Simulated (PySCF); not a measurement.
Gas-phase reaction: 4 GaCl₃ + C₂Cl₄ = 4 GaCl₂ + 2 CCl₄

Energies from PySCF (xtb for GFN2), thermal terms from the rigid-rotor harmonic-oscillator model, ideal gas at 1 bar. † marks an energy on the PBE0/def2-TZVP geometry and frequencies; other levels use their own. MP2 and CCSD(T) freeze the core. Open shells (unrestricted): GaCl₂ (multiplicity 2); the rest are closed-shell singlets. GFN2 has no spin-polarisation term. Ga: all electrons, no relativistic terms. GaCl₂: computed as isolated molecules; such fragments, hydroxides, amides, oligomers or adducts are transient or little studied in the gas. MP2 isn't extrapolated to the basis-set limit; its ΔH°(298 K) is 1077.6 kJ in def2-SVP and 1044.0 kJ in def2-TZVPP. CCSD(T) isn't extrapolated to the basis-set limit; its ΔH°(298 K) is 1059.6 kJ in def2-SVP and 1029.4 kJ in def2-TZVPP. The harmonic model lacks anharmonicity and excited electronic states, which grow with temperature; levels with a mode under 35 cm⁻¹ are left out. Soft modes under 120 cm⁻¹ make the harmonic entropy rough for C₂Cl₄, GaCl₂.

| level | ΔE electronic, kJ | ΔH°(298 K), kJ | ΔS°(298 K), J/K | ΔG°(1200 K), kJ |
|---|---|---|---|---|
| BLYP/def2-TZVP† | 887 | 876 | 186 | 662 |
| CCSD(T)/def2-SVP† | 1071 | 1060 | 186 | 846 |
| CCSD(T)/def2-TZVPP† | 1041 | 1029 | 186 | 816 |
| GFN2-xTB | 962 | 949 | 192 | 726 |
| HF/def2-TZVP† | 966 | 955 | 186 | 741 |
| MP2/def2-SVP† | 1089 | 1078 | 186 | 864 |
| PBE/def2-SVP | 928 | 916 | 186 | 701 |
| PBE0/def2-QZVP† | 961 | 950 | 186 | 736 |
| PBE0/def2-SVP† | 988 | 977 | 186 | 763 |
| PBE0/def2-TZVP | 963 | 952 | 186 | 738 |
| r2SCAN/def2-TZVP† | 972 | 961 | 186 | 747 |
ΔH° is lowest at BLYP/def2-TZVP† and highest at MP2/def2-SVP†. No reference value is set beside these.
